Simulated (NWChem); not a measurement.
|  | SMILES | formula | geometry optimised at |
|---|---|---|---|
| A | [OH][Mg][GeH3] | MgGeH4O | B3LYP/6-31G* (spherical d) |
| B | C(/C)=C(\Cl)F | C3H4ClF | B3LYP/6-31G* (spherical d) |
| C | COB([SiH3])Cl | CH6BClOSi | PBE-D3(BJ)/def2-SVP |
| D | C[SiH2]Cl | CH5ClSi | PBE-D3(BJ)/def2-SVP |

Q: Rank by dipole moment, lowest first, as NWChem gives it at PBE/6-311G**. Flexible species stand in one conformer each, which need not be the lowest.

A: A (1.32 D), B (1.79 D), D (2.27 D), C (2.78 D)
